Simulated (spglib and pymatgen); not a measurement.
## HfV₂ structure problem

```cif
data_Hf8V16
_chemical_formula_sum 'Hf8 V16'
_space_group_name_H-M_alt 'Fd-3m :1'
_space_group_IT_number 227
_space_group_name_Hall 'F 4d 2 3 -1d'
_cell_length_a 7.28934
_cell_length_b 7.28934
_cell_length_c 7.28934
_cell_angle_alpha 90.000
_cell_angle_beta 90.000
_cell_angle_gamma 90.000
loop_
_atom_site_label
_atom_site_type_symbol
_atom_site_symmetry_multiplicity
_atom_site_Wyckoff_symbol
_atom_site_fract_x
_atom_site_fract_y
_atom_site_fract_z
_atom_site_occupancy
Hf1 Hf 8 b 0.50000 0.50000 0.50000 1
V1 V 16 c 0.12500 0.12500 0.12500 1
```

Problem. List the strongest reflections for neutron radiation (λ = 1.5401 Å).

Solution. Simulated powder pattern, neutron, λ = 1.5401 Å (kinematic, ideal powder, no thermal factors, coherent scattering alone; the 30 strongest lines at most, above 1 %, up to 2θ = 90°):

| 2θ (°) | d (Å) | I/Imax (%) | hkl |
|---|---|---|---|
| 21.09 | 4.209 | 99 | (111) |
| 34.77 | 2.577 | 100 | (220) |
| 41.02 | 2.198 | 64 | (311) |
| 49.99 | 1.822 | 32 | (400) |
| 54.84 | 1.672 | 52 | (331) |
| 62.33 | 1.488 | 74 | (422) |
| 66.59 | 1.403 | 39 | (511)+(333) |
| 73.40 | 1.289 | 24 | (440) |
| 77.36 | 1.232 | 64 | (531) |
| 83.85 | 1.153 | 51 | (620) |
| 87.69 | 1.112 | 21 | (533) |

Coordinates from mp-1043 of the Materials Project (computed, not measured). Analysis: spglib and pymatgen, 0.01 Å.
